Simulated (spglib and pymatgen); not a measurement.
This cell was written in a non-standard basis with a shifted origin.

```cif
data_Rh3Se8
_chemical_formula_sum 'Rh3 Se8'
_space_group_name_H-M_alt 'P 1'
_space_group_IT_number 1
_cell_length_a 6.02268
_cell_length_b 8.57267
_cell_length_c 8.46168
_cell_angle_alpha 120.435
_cell_angle_beta 45.373
_cell_angle_gamma 135.373
loop_
_space_group_symop_operation_xyz
  'x, y, z'
loop_
_atom_site_label
_atom_site_type_symbol
_atom_site_fract_x
_atom_site_fract_y
_atom_site_fract_z
_atom_site_occupancy
Rh1 Rh 0.76242 0.24250 0.16100 1
Rh2 Rh 0.76242 0.24250 0.66100 1
Rh3 Rh 0.76242 0.74250 0.16100 1
Se1 Se 0.37135 0.85547 0.04727 1
Se2 Se 0.14541 0.35623 0.77877 1
Se3 Se 0.38287 0.36295 0.28145 1
Se4 Se 0.14197 0.12205 0.04055 1
Se5 Se 0.15349 0.62953 0.27473 1
Se6 Se 0.91795 0.62473 0.77397 1
Se7 Se 0.60689 0.86027 0.54803 1
Se8 Se 0.37943 0.12877 0.54323 1
```

Task: Determine the space group and list the independent atoms.

Result: Trigonal, point group -3, Pearson symbol hR11; the primitive cell holds 11 atoms. Sites, in one of the equivalent choices of origin:

Space group R-3, hexagonal axes (No. 148); a = b = 8.5727 Å, c = 10.2947 Å, α = β = 90.00°, γ = 120.00°

| atom | site | symmetry | x | y | z |
|---|---|---|---|---|---|
| Rh | 9e | -1 | 0.0000 | 0.5000 | 0.0000 |
| Se | 18f | 1 | 0.2591 | 0.0142 | 0.1272 |
| Se | 6c | 3. | 0.0000 | 0.0000 | 0.3795 |

Structure: Materials Project mp-1407, relaxed with DFT. Worked out with spglib and pymatgen to 0.01 Å.
